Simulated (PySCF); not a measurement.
Gas-phase reaction: 2 TiCl4.NH3 ⇌ 2 TiCl3NH2 + 2 Cl + H2

Method: PySCF energies plus ideal-gas RRHO corrections (1 bar). † marks an energy on the PBE0/def2-TZVP geometry and frequencies. MP2 freezes the core. Open shells (unrestricted): Cl (multiplicity 2, electronic degeneracy 6); the rest are closed-shell singlets. Spin-orbit splitting is ignored; it lowers the true energy and changes the entropy of Cl. B3LYP is the form with VWN-RPA correlation. Adducts (TiCl4.NH3) have no counterpoise correction, and HF, PBE, BLYP, B3LYP and PBE0 lack dispersion. TiCl4.NH3, TiCl3NH2: computed as isolated molecules; such fragments, hydroxides, amides, oligomers or adducts are transient or little studied in the gas. MP2 isn't extrapolated to the basis-set limit; its ΔH°(298 K) is 681.6 kJ in def2-SVP and 699.5 kJ in def2-TZVPP. The harmonic model lacks anharmonicity and excited electronic states, which grow with temperature; levels with a mode under 35 cm⁻¹ are left out. Soft modes under 120 cm⁻¹ make the harmonic entropy rough for TiCl4.NH3, TiCl3NH2.

ΔH° and ΔS° at 298 K: B3LYP/def2-TZVP† 613 kJ, 425 J/K; MP2/def2-SVP† 682 kJ, 425 J/K; PBE/def2-TZVP† 673 kJ, 425 J/K.

Task: With the heat capacities included, give log10 K (1 bar) at 600, 800, 1000, 1600, 1800 K from B3LYP/def2-TZVP†, MP2/def2-SVP†, PBE/def2-TZVP†.

Result: 
| T (K) | B3LYP/def2-TZVP† | MP2/def2-SVP† | PBE/def2-TZVP† |
|---|---|---|---|
| 600 | -31.0 | -36.9 | -36.2 |
| 800 | -17.5 | -22.0 | -21.4 |
| 1000 | -9.4 | -13.0 | -12.6 |
| 1600 | 2.6 | 0.4 | 0.7 |
| 1800 | 4.8 | 2.9 | 3.1 |
